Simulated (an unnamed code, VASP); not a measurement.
# Sn2Ge: VASP beside the unnamed code

One calculation is typed for both programs; each brings its own data sets. How far apart do they land? The cell is generated by rule, not measured, and may not be a known phase. Of the first pair: The cell is taken from a series of runs on this material, whose earlier steps may have relaxed, scaled, displaced or heated it; both programs get it as it stands.

Program: the unnamed code. Level of theory: plane waves, with VASP 6.6.1 beside it; LDA. Results are calculated unless marked as measured.

### Step 1. Set-up

Symmetry: Pn-3m, No. 224, cubic system. Conventional cell: a = 5.877 Å, b = 5.877 Å, c = 5.877 Å, α = 90.00°, β = 90.00°, γ = 90.00°. Nearest to Ge lie 4 Sn at 2.54 Å. Nearest to Sn lie 2 Ge at 2.54 Å. Farther neighbours are not listed.

### Step 2. VASP: relaxation of cell and atoms, LDA, pair 1

The relaxed volume is the usual yardstick between codes: in a stiff, nearly cubic crystal its relative difference is about their pressure difference at one cell divided by the bulk modulus.

Lines of VASP's logs that name or quote its potential files are left out.

File INCAR:

```
SYSTEM = Sn2Ge
PREC = Accurate
ENCUT = 500
EDIFF = 1E-07
NELM = 120
ISMEAR = 0
SIGMA = 0.1
LREAL = .FALSE.
ALGO = Normal
GGA = CA
NBANDS = 52
LORBIT = 11
LWAVE = .FALSE.
LCHARG = .FALSE.
ISIF = 3
IBRION = 2
NSW = 80
EDIFFG = -0.005
LASPH = .TRUE.
GGA_COMPAT = .FALSE.
NELMIN = 4
KPAR = 2
```

File POSCAR:

```
Sn2Ge
1.0
    5.8767080000      0.0000000000      0.0000000000
    0.0000000000      5.8767080000      0.0000000000
    0.0000000000      0.0000000000      5.8767080000
Ge Sn
2 4
Direct
    0.0000000000      0.0000000000      0.0000000000
    0.5000000000      0.5000000000      0.5000000000
    0.2500000000      0.2500000000      0.2500000000
    0.7500000000      0.7500000000      0.2500000000
    0.7500000000      0.2500000000      0.7500000000
    0.2500000000      0.7500000000      0.7500000000
```

File KPOINTS:

```
Automatic mesh
0
Gamma
6 6 6
0 0 0
```

The projector-augmented-wave data sets are Ge_d and Sn_d (LDA family, release 64).

On the command line:

```
mpirun -np 2 vasp_std
```

Numbers of over 12 decimals in the logs are rounded to 6 here.

The log of the run:

```text
[banner, memory and clock lines left out]
running    2 mpi-ranks, on    1 nodes
 distrk:  each k-point on    1 cores,    2 groups
 distr:  one band on    1 cores,    1 groups

 POSCAR found type information on POSCAR GeSn
 POSCAR found :  2 types and       6 ions
 LDA part: xc-table for (Slater(with rela. corr.)+CA(PZ))
 , standard interpolation
 POSCAR, INCAR and KPOINTS ok, starting setup
 FFT: planning ... GRIDC
 FFT: planning ... GRID_SOFT
 FFT: planning ... GRID
 WAVECAR not read
 entering main loop
       N       E                     dE             d eps       ncg     rms          rms(c)
DAV:   1     0.910153689261E+03    0.91015E+03   -0.41204E+04  2372   0.290E+03
DAV:   2     0.163663195787E+03   -0.74649E+03   -0.72685E+03  2080   0.820E+02
DAV:   3    -0.988484759178E+01   -0.17355E+03   -0.17061E+03  2312   0.255E+02
DAV:   4    -0.236986111139E+02   -0.13814E+02   -0.13718E+02  2360   0.795E+01
DAV:   5    -0.240948983768E+02   -0.39629E+00   -0.39589E+00  2328   0.145E+01    0.505E+00
DAV:   6    -0.236493108309E+02    0.44559E+00   -0.67015E-01  2748   0.565E+00    0.264E+00
DAV:   7    -0.235726229707E+02    0.76688E-01   -0.43016E-01  2320   0.321E+00    0.616E-01
DAV:   8    -0.235685022935E+02    0.41207E-02   -0.67780E-02  2464   0.229E+00    0.234E-01
DAV:   9    -0.235685467741E+02   -0.44481E-04   -0.10128E-02  2536   0.819E-01    0.742E-02
DAV:  10    -0.235686014746E+02   -0.54700E-04   -0.14064E-03  3108   0.251E-01    0.464E-02
DAV:  11    -0.235685887389E+02    0.12736E-04   -0.12787E-04  2240   0.917E-02    0.100E-02
DAV:  12    -0.235685855913E+02    0.31477E-05   -0.41033E-05  2592   0.692E-02    0.531E-03
DAV:  13    -0.235685859634E+02   -0.37218E-06   -0.54358E-06  2228   0.184E-02    0.193E-03
DAV:  14    -0.235685859936E+02   -0.30162E-07   -0.39906E-07  2092   0.386E-03
   1 F= -.23568586E+02 E0= -.23561583E+02  d E =-.235686E+02
 curvature:   0.00 expect dE= 0.000E+00 dE for cont linesearch  0.000E+00
 trial: gam= 0.00000 g(F)=  0.325E-56 g(S)=  0.928E-04 ort = 0.000E+00 (trialstep = 0.100E+01)
 search vector abs. value=  0.928E-04
 bond charge predicted
       N       E                     dE             d eps       ncg     rms          rms(c)
DAV:   1    -0.235707466264E+02   -0.21607E-02   -0.41695E-02  2588   0.223E+00    0.251E-01
DAV:   2    -0.235690684007E+02    0.16782E-02   -0.30035E-03  2596   0.611E-01    0.117E-01
DAV:   3    -0.235686536610E+02    0.41474E-03   -0.12266E-03  2716   0.345E-01    0.239E-02
DAV:   4    -0.235686275730E+02    0.26088E-04   -0.75621E-05  2484   0.908E-02    0.910E-03
DAV:   5    -0.235686252967E+02    0.22763E-05   -0.52963E-06  2636   0.214E-02    0.407E-03
DAV:   6    -0.235686252530E+02    0.43719E-07   -0.43404E-07  2060   0.530E-03
   2 F= -.23568625E+02 E0= -.23561629E+02  d E =-.392594E-04
 trial-energy change:   -0.000039  1 .order   -0.000012   -0.000093    0.000069
 step:   0.7593(harm=  0.5743)  dis= 0.00000  next Energy=   -23.568633 (dE=-0.472E-04)
 bond charge predicted
       N       E                     dE             d eps       ncg     rms          rms(c)
DAV:   1    -0.235687470666E+02   -0.12177E-03   -0.23901E-03  2576   0.534E-01    0.605E-02
DAV:   2    -0.235686500049E+02    0.97062E-04   -0.17278E-04  2596   0.147E-01    0.282E-02
DAV:   3    -0.235686259747E+02    0.24030E-04   -0.70927E-05  2704   0.831E-02    0.574E-03
DAV:   4    -0.235686244664E+02    0.15083E-05   -0.43640E-06  2464   0.218E-02    0.217E-03
DAV:   5    -0.235686243335E+02    0.13294E-06   -0.27589E-07  1764   0.521E-03    0.948E-04
DAV:   6    -0.235686243331E+02    0.31287E-09   -0.41319E-08  1112   0.162E-03
   3 F= -.23568624E+02 E0= -.23561627E+02  d E =-.383395E-04
 curvature:  -0.23 expect dE=-0.267E-05 dE for cont linesearch -0.267E-05
 trial: gam=-0.22789 g(F)=  0.130E-55 g(S)=  0.115E-04 ort = 0.326E-04 (trialstep = 0.952E+00)
 search vector abs. value=  0.141E-05
 reached required accuracy - stopping structural energy minimisation
```

OUTCAR, selected parts (step 2):

```text
ion  position               nearest neighbor table
   1  0.000  0.000  0.000-   3 2.54   4 2.54   5 2.54   6 2.54
   2  0.500  0.500  0.500-   3 2.54   4 2.54   5 2.54   6 2.54
   3  0.250  0.250  0.250-   1 2.54   2 2.54
   4  0.750  0.750  0.250-   1 2.54   2 2.54
   5  0.750  0.250  0.750-   1 2.54   2 2.54
   6  0.250  0.750  0.750-   1 2.54   2 2.54

  LATTYP: Found a simple cubic cell.
 ALAT       =     5.8767080000

 Subroutine GETGRP returns: Found 48 space group operations
 (whereof 24 operations were pure point group operations)

The static configuration has the point symmetry T_d .
 The point group associated with its full space group is O_h .

 Found     20 irreducible k-points:

   k-points           NKPTS =     20   k-points in BZ     NKDIM =     20   number of bands    NBANDS=     52

   dimension x,y,z NGX =    48 NGY =   48 NGZ =   48
   dimension x,y,z NGXF=    96 NGYF=   96 NGZF=   96

   ENCUT  =  500.0 eV  36.75 Ry    6.06 a.u.  10.71 10.71 10.71*2*pi/ulx,y,z

   NELECT =      84.0000    total number of electrons

 k-points in reciprocal lattice and weights: Automatic mesh
   0.00000000  0.00000000  0.00000000       0.005
   0.16666667  0.00000000  0.00000000       0.028
   0.33333333  0.00000000  0.00000000       0.028
   0.50000000  0.00000000  0.00000000       0.014
   0.16666667  0.16666667  0.00000000       0.056
   0.33333333  0.16666667  0.00000000       0.111
   0.50000000  0.16666667  0.00000000       0.056
   0.33333333  0.33333333  0.00000000       0.056
   0.50000000  0.33333333  0.00000000       0.056
[...]
0.50000000  0.50000000  0.33333333       0.028
   0.50000000  0.50000000  0.50000000       0.005

 average (electrostatic) potential at core
       1 -76.1680       2 -76.1680       3-102.7606       4-102.7606       5-102.7606
       6-102.7606

 E-fermi :   4.1257

 k-point     1 :       0.0000    0.0000    0.0000
  band No.  band energies     occupation
    ...
     37       1.1537      2.00000
     38       1.1537      2.00000
     39       1.1537      2.00000
     40       2.0898      2.00000
     41       2.0898      2.00000
     42       5.1413      0.00000
     43       5.1413      0.00000
     44       5.1413      0.00000
     45       5.7146      0.00000
     46       5.7146      0.00000
    ...

 k-point     2 :       0.1667    0.0000    0.0000
  band No.  band energies     occupation
    ...
     37       1.1251      2.00000
     38       1.1251      2.00000
     39       2.2101      2.00000
     40       2.2487      2.00000
     41       2.3654      2.00000
     42       4.7071      0.00000
     43       4.7125      0.00000
     44       4.7125      0.00000
     45       5.7222      0.00000
     46       5.9479      0.00000
    ...

 k-point     3 :       0.3333    0.0000    0.0000
  band No.  band energies     occupation
    ...
     38       1.0583      2.00000
     39       2.5664      2.00000
     40       3.0885      2.00000
     41       3.4335      2.00000
     42       3.8983      1.99870
     43       4.4778      0.00000
     44       4.4778      0.00000
     45       5.3011      0.00000
     46       5.4266      0.00000
     47       5.4266      0.00000
    ...

  Total       -0.0217888     -0.0217888     -0.0217888      0.0000000      0.0000000      0.0000000
  in kB       -0.1722004     -0.1722004     -0.1722004      0.0000000      0.0000000      0.0000000
  external PRESSURE =      -0.1722004 kB  Pullay stress =       0.0000000 kB

  energy-cutoff  :      500.00
  volume of cell :      202.73
      direct lattice vectors                 reciprocal lattice vectors
     5.874482755 -0.000000000 -0.000000000     0.170227753 -0.000000000 -0.000000000
     0.000000000  5.874482755 -0.000000000     0.000000000  0.170227753 -0.000000000
     0.000000000  0.000000000  5.874482755     0.000000000  0.000000000  0.170227753

 POSITION                                       TOTAL-FORCE (eV/Angst)
 -----------------------------------------------------------------------------------
      0.00000      0.00000      0.00000         0.000000     -0.000000     -0.000000
      2.93724      2.93724      2.93724        -0.000000     -0.000000      0.000000
      1.46862      1.46862      1.46862         0.000000     -0.000000     -0.000000
      4.40586      4.40586      1.46862        -0.000000      0.000000      0.000000
      4.40586      1.46862      4.40586         0.000000      0.000000     -0.000000
      1.46862      4.40586      4.40586        -0.000000     -0.000000      0.000000
 -----------------------------------------------------------------------------------
    total drift:                               -0.000000     -0.000000      0.000000

  FREE ENERGIE OF THE ION-ELECTRON SYSTEM (eV)
  ---------------------------------------------------
  free  energy   TOTEN  =       -23.5686243331 eV

  energy  without entropy=      -23.5546293618  energy(sigma->0) =      -23.56162685

 reached required accuracy - stopping structural energy minimisation

 total charge
# of ion       s       p       d       tot
------------------------------------------
    1        1.228   1.173  10.035  12.437
    2        1.228   1.173  10.035  12.437
    3        1.269   0.992   9.962  12.223
    4        1.269   0.992   9.962  12.223
    5        1.269   0.992   9.962  12.223
    6        1.269   0.992   9.962  12.223
--------------------------------------------------
tot          7.535   6.313  59.917  73.764

[... 3 further parts left out ...]
```

The run keeps the 48 symmetry operations of its start, so it cannot find a distortion of lower symmetry.

### Step 3. The unnamed code: relaxation of cell and atoms, LDA, pair 1

The unnamed code runs on its default PAW (the set named soft_2) files.

The same cell, functional (in two slightly different forms), mesh and smearing now go to the unnamed code, which takes its cutoff from its data sets.

File input.yaml:

```yaml
crystal:
  lattice:
    - [5.876708418, 0.0, 0.0]
    - [0.0, 5.876708418, 0.0]
    - [0.0, 0.0, 5.876708418]
  atoms:
    - { symbol: Ge, position: [0.0, 0.0, 0.0] }
    - { symbol: Ge, position: [0.5, 0.5, 0.5] }
    - { symbol: Sn, position: [0.25, 0.25, 0.25] }
    - { symbol: Sn, position: [0.75, 0.75, 0.25] }
    - { symbol: Sn, position: [0.75, 0.25, 0.75] }
    - { symbol: Sn, position: [0.25, 0.75, 0.75] }
kpoints:
  mp_grid: { grid: [6, 6, 6] }
hamiltonian:
  xc: lda
scf:
  occupations: { method: gaussian, width: 0.1 }
output:
  forces: true
  stress: true
  eigenvalues: true
relax:
  adjacent_minimum: "off"
  f_tol: 0.005
  max_steps: 80
  cell: { stress_tol: 0.05 }
```

On the command line:

```
dft run input.yaml --threads 8 --pin off --max-ram 14336MiB --backend cpu --events-out ev --progress --plain --runs-dir out
```

The log of the run:

```text
Engine: dft, aarch64-unknown-linux-gnu
Pseudopotentials: kind: paw
Pseudopotential: Ge, paw, valence charge 14, recommended cutoff 420 eV (normal), Ge.paw
Pseudopotential: Sn, paw, valence charge 14, recommended cutoff 420 eV (normal), Sn.paw
Functional definition: SPW92
  exchange = slater_x
  correlation = pw_c
Crystal: 6 atoms, lattice volume = 202.956 Å³
Basis set: ecut = 420 eV, 3911 PW (Γ)
Bands: 51, of which v1, the nominal top of the filled ones, is band 42 counted from 1 (41 counted from 0)
Symmetry: 48 space group operations
Space group: Pn-3m (ITA 224), of the structure as read, at distance tolerance 5.9e-5 Å
k-points: 20 of 216
Non-local potential: Ge, projectors of the file, l = 0: 2, l = 1: 2, l = 2: 3, l = 3: 1
Non-local potential: Sn, projectors of the file, l = 0: 2, l = 1: 2, l = 2: 2, l = 3: 2
PAW form: soft (Blöchl's): semilocal exchange-correlation on the pseudo side does not see the compensation charge
PAW frozen core: Ge, regenerated for the run's functional, and the local potential with it (the file was generated under x = pbe(κ = 0.804, μ = 0.219515), c = pbe(β = 0.066725))
PAW frozen core: Sn, regenerated for the run's functional, and the local potential with it (the file was generated under x = pbe(κ = 0.804, μ = 0.219515), c = pbe(β = 0.066725))
PAW one-centre angular grid: Ge, 590 points (default); XC on 64 Gauss nodes
PAW one-centre angular grid: Sn, 590 points (default); XC on 64 Gauss nodes
Initial density: superposition of atomic densities (neutral atoms: chi_scale 0, normalization atom), corrected by the library's trained network
Initial wavefunctions: pseudopotential atomic-orbital guess
Functional: x = slater, c = lda
SCF iter   1: F=—  HF=-31944.820633 eV  |F-HF|=—  |Δ(HF+E_count)|=         —  Δρ=5.27e-3  dr2=3.41e-2  ethr=1.77e-3  ⟨swp⟩=8.2  Hψ=4583  notcnv=0
preconditioner: auto → LDOS  [metal: Δε(μ)=0.083 eV  Ē_g=7.010 eV  σ=0.100 eV  W_gap=0.44  n_scr=32 (ndim 8)  ℏωp=12.8 eV  f_vac=0.013  D(μ)=2.80/eV (n_scr^D=18)  β→1.0]
SCF iter   2: F=—  HF=-31944.812696 eV  |F-HF|=—  |Δ(HF+E_count)|=   7.94e-3  Δρ=2.41e-3  dr2=8.66e-3  ethr=4.05e-5  ⟨swp⟩=2.0  Hψ=2159  notcnv=0  defer=21
preconditioner: auto → Kerker (q_TF=auto, 2.355 Å⁻¹)  [metal: Δε(μ)=0.078 eV  Ē_g=7.013 eV  σ=0.100 eV  W_gap=0.42  n_scr=32 (ndim 8)  ℏωp=12.8 eV  f_vac=0.006  D(μ)=2.82/eV (n_scr^D=18)  β→0.5]
SCF iter   3: F=—  HF=-31944.806858 eV  |F-HF|=—  |Δ(HF+E_count)|=   5.84e-3  Δρ=6.30e-4  dr2=1.06e-3  ethr=1.03e-5  ⟨swp⟩=2.0  Hψ=1824  notcnv=0  defer=21
SCF iter   4: F=—  HF=-31944.806666 eV  |F-HF|=—  |Δ(HF+E_count)|=   1.92e-4  Δρ=1.54e-4  dr2=5.87e-5  ethr=1.26e-6  ⟨swp⟩=2.9  Hψ=1784  notcnv=0  defer=21
SCF iter   5: F=—  HF=-31944.806628 eV  |F-HF|=—  |Δ(HF+E_count)|=   3.79e-5  Δρ=5.67e-5  dr2=8.65e-6  ethr=6.99e-8  ⟨swp⟩=2.0  Hψ=1824  notcnv=0  defer=21
SCF iter   6: F=—  HF=-31944.806625 eV  |F-HF|=—  |Δ(HF+E_count)|=   3.29e-6  Δρ=1.62e-5  dr2=5.10e-7  ethr=1.03e-8  ⟨swp⟩=2.0  Hψ=1825  notcnv=0  defer=21
SCF iter   7: F=-31944.806625 eV  HF=-31944.806625 eV  |F-HF|=1.13e-8  |Δ(HF+E_count)|=   2.95e-7  Δρ=4.45e-6  dr2=6.87e-8  ethr=1.19e-10  ⟨swp⟩=11.3  Hψ=4213  notcnv=0
SCF 1 converged in 7 iterations: F = -31944.806625 eV  dr2 = 6.87e-8
  greatest PAW one-centre occupation: 0.998 electrons in one spin orbital (limit 2), on the Ge atom at site 1 (counted from 0), in its partial waves of l = 2
relax step   1: F+E_penalty+E_count = -31944.80662514 eV  Δ(F+E_penalty+E_count) = +0.000e0 eV  max|allowed force component| = 7.228e-19 eV/Å  Δτ_max = 0.0000 Å  P = -0.003 GPa  Ω = 202.956 Å³  (7 SCF iters, dr2 threshold 1.00e-7 eV, accepted)
Initial density: handed on by an earlier stage of this run
Initial wavefunctions: pseudopotential atomic-orbital guess (no wavefunctions were taken with the density)
iter 1 solved again at ethr=1.71e-7 eV; its pass at ethr=3.10e-3 eV (dr2=1.43e-4 eV) is discarded
SCF iter   1: F=—  HF=-31944.806624 eV  |F-HF|=—  |Δ(HF+E_count)|=         —  Δρ=4.37e-6  dr2=6.96e-8  ethr=1.71e-7  ⟨swp⟩=3.8  Hψ=7026  notcnv=0
eigensolver tolerance schedule: the retry pair's looser diagonalisation over-reported the residual by 2057.31 of it (diagonalisation noise at 0.13 of the residual, at the tolerance the schedule requests for it); recorded, not acted on — ethr = c·dr2/N_el stays at c = 1.0e-1
preconditioner: auto → Kerker (q_TF=auto, 2.355 Å⁻¹)  [metal: Δε(μ)=0.078 eV  Ē_g=7.013 eV  σ=0.100 eV  W_gap=0.42  n_scr=32 (ndim 8)  ℏωp=12.8 eV  f_vac=0.005  D(μ)=2.81/eV (n_scr^D=18)]
SCF iter   2: F=—  HF=-31944.806625 eV  |F-HF|=—  |Δ(HF+E_count)|=   6.54e-7  Δρ=3.26e-6  dr2=4.02e-8  ethr=8.29e-11  ⟨swp⟩=3.0  Hψ=2025  notcnv=0
SCF iter   3: F=—  HF=-31944.806625 eV  |F-HF|=—  |Δ(HF+E_count)|=   1.29e-8  Δρ=1.35e-6  dr2=4.23e-9  ethr=4.78e-11  ⟨swp⟩=2.0  Hψ=1851  notcnv=0
SCF iter   4: F=—  HF=-31944.806625 eV  |F-HF|=—  |Δ(HF+E_count)|=   2.40e-9  Δρ=5.28e-7  dr2=9.45e-10  ethr=5.03e-12  ⟨swp⟩=2.0  Hψ=1828  notcnv=0
SCF iter   5: F=—  HF=-31944.806625 eV  |F-HF|=—  |Δ(HF+E_count)|=  4.00e-11  Δρ=3.40e-7  dr2=2.54e-10  ethr=1.13e-12  ⟨swp⟩=2.1  Hψ=1499  notcnv=0
SCF iter   6: F=-31944.806625 eV  HF=-31944.806625 eV  |F-HF|=1.09e-11  |Δ(HF+E_count)|=  5.82e-11  Δρ=6.42e-8  dr2=9.53e-12  ethr=1.00e-12  ⟨swp⟩=6.2  Hψ=4545  notcnv=0
SCF 2 converged in 6 iterations: F = -31944.806625 eV  dr2 = 9.53e-12
relax step   2: F+E_penalty+E_count = -31944.80662515 eV  Δ(F+E_penalty+E_count) = -6.305e-9 eV  max|allowed force component| = 2.891e-19 eV/Å  Δτ_max = 0.0000 Å  P = -0.003 GPa  Ω = 202.956 Å³  stress off target by 3.24e-3 GPa  SCF on the basis re-selected at this cell (its energy is not comparable with the rows above)  (6 SCF iters)
basis re-selected at this cell: Δ(F+E_penalty+E_count) = -6.305e-9 eV, ΔP = -0.000 GPa vs the last step (what re-selecting the basis moved, of the pressure what is left beyond the Pulay correction that the steps carried, after the strain that the cell walked since its last selection, with what the two solves' SCF thresholds leave and, on support functions, any second-order correction that the steps lacked; it is no m [...]
SCF converged after 6 iterations
Free energy (F): -31944.806625 eV
Harris-Foulkes:  -31944.806625 eV  (|F-HF|=1.09e-11)
Internal energy: -31944.792564 eV  (E = F + TS)
E sigma→0 (E₀):  -31944.799594 eV
Entropy (-TS):   -0.014061 eV (-2.344 meV/atom)
Fermi energy:    6.347270 eV
--- Per-component energies (eV) ---
  E_band       = -939.507855
  E_kinetic    = 970.466571
  E_local      = -10340.967024  (includes V_loc(G=0)·N_el)
  E_nonlocal   = 727.378234
  E_hartree    = 5132.365984
  E_xc         = -1663.570911
  E_vxc        = -520.301555  (∫ρ·V_xc dr)
  E_paw        = -19854.119709  (= ΣΔE_a)
  E_vpaw       = -2040.816525  (= ΣTr[D̂ρ^β])
  E_aug_tail   = 0.000712  (compensation charges beyond the density's cutoff)
  E_ewald      = -6921.862665
  E_core_change = 5.516245  (= ΣΔE_core)
  E_smearing   = -0.014061  (= −TS)
  E_closure    = -0.000000  (closes the sum)
  Σ components = -31944.806625   (vs F -31944.806625, Δ=0.00e0)
--- Forces (eV/Å), atoms counted from 1 ---
  atom   1  Ge     0.00000000     0.00000000    -0.00000000
  atom   2  Ge     0.00000000     0.00000000     0.00000000
  atom   3  Sn     0.00000000    -0.00000000    -0.00000000
  atom   4  Sn     0.00000000    -0.00000000    -0.00000000
  atom   5  Sn     0.00000000    -0.00000000    -0.00000000
  atom   6  Sn     0.00000000    -0.00000000     0.00000000
  max |Σ_I F_I| component: 6.92e-28 eV/Å
--- Stress (GPa, compression-positive) ---
       -0.003239       0.000000      -0.000000
        0.000000      -0.003239       0.000000
        0.000000       0.000000      -0.003239
  P = ⅓ Tr σ = -0.0032 GPa (-0.032 kbar)
--- Band table (eV; the first three rows and the last of 20) ---
  k-point 0: bands = [... 38 lower, 3.3819, 4.3243, 4.3243, 7.3691, 7.3691, 7.3691, 7.9311, 7.9311, ... 5 higher]
  k-point 1: bands = [... 38 lower, 4.4444, 4.4587, 4.5971, 6.9364, 6.9381, 6.9381, 7.9382, 8.1686, ... 5 higher]
  k-point 2: bands = [... 38 lower, 4.8002, 5.3134, 5.6409, 6.1296, 6.7030, 6.7030, 7.5206, 7.6514, ... 5 higher]
  k-point 19: bands = [... 38 lower, 4.6429, 6.2130, 6.2130, 6.2130, 8.4142, 8.4142, 8.4808, 8.4808, ... 5 higher]
--- Relaxed structure (1 steps of the walk, 1 accepted, 1 SCFs on fresh bases) ---
  F+E_penalty+E_count = -31944.80662515 eV   max|allowed force component| = 2.891e-19 eV/Å   (the final SCF, on the basis selected at the relaxed cell)
  cell:  # Å, volume = 202.9562 Å³
    - [5.876708418, 0.0, 0.0]
    - [0.0, 5.876708418, 0.0]
    - [0.0, 0.0, 5.876708418]
  atoms:
    - { symbol: Ge, position: [0.0, 0.0, 0.0] }
    - { symbol: Ge, position: [0.5, 0.5, 0.5] }
    - { symbol: Sn, position: [0.25, 0.25, 0.25] }
    - { symbol: Sn, position: [0.75, 0.75, 0.25] }
    - { symbol: Sn, position: [0.75, 0.25, 0.75] }
    - { symbol: Sn, position: [0.25, 0.75, 0.75] }
```

Run time: 4.3 s. Hardware: 8 threads of Arm Neoverse V2, shared host; peak memory 0.81 GiB.

(Continued in part 2 of 2.)

[Lines on the potential files, build, host, timing and source positions are cut from VASP's logs without a mark.]

[Logs are printed without paths, hosts, clocks, repeated set-up lines and the standing remarks that a program may print on its own settings, such as how far it seeks lower states.]

[Hosts, paths, dates, database ids (printed as entryN), source tags and the programs' standing remarks are cut or masked in the printed files.]

[VASP runs that did not converge can be left out without a line of their own.]
